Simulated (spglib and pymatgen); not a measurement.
Simulated powder pattern, Co Kα, λ = 1.79026 Å (kinematic, ideal powder, no thermal factors, no anomalous dispersion; the 14 strongest lines at most, above 1 %, up to 2θ = 90°):

| 2θ (°) | I/Imax (%) |
|---|---|
| 18.09 | 43 |
| 26.91 | 100 |
| 31.83 | 25 |
| 33.85 | 20 |
| 36.85 | 21 |
| 37.55 | 54 |
| 38.84 | 11 |
| 39.94 | 11 |
| 51.96 | 11 |
| 53.78 | 19 |
| 55.47 | 26 |
| 58.83 | 11 |
| 60.52 | 14 |
| 64.85 | 12 |

### Question
To which candidate does the pattern belong?
A. NaTi(SiO3)2, C2/c (No. 15), a = 9.9339 Å, b = 8.8354 Å, c = 5.3124 Å, α = γ = 90.00°, β = 106.17°
B. NaYbSiO4, Pnma (No. 62), a = 11.3880 Å, b = 6.5284 Å, c = 5.2413 Å, α = β = γ = 90.00°
C. NaSc(SiO3)2, C2/c (No. 15), a = 9.9986 Å, b = 9.1545 Å, c = 5.4213 Å, α = γ = 90.00°, β = 107.61°
D. NaYbGeO4, Pnma (No. 62), a = 11.5871 Å, b = 6.5403 Å, c = 5.4204 Å, α = β = γ = 90.00°

### Answer
B, NaYbSiO4, Pnma (No. 62), a = 11.3880 Å, b = 6.5284 Å, c = 5.2413 Å, α = β = γ = 90.00°

Other candidates: NaSc(SiO3)2, DFT-relaxed, Materials Project mp-7074; NaYbGeO4, DFT-relaxed, Materials Project mp-542295; NaTi(SiO3)2, DFT-relaxed, Materials Project mp-6465.

Structure: Materials Project mp-1192434, relaxed with DFT. Analysis: spglib and pymatgen, 0.01 Å.
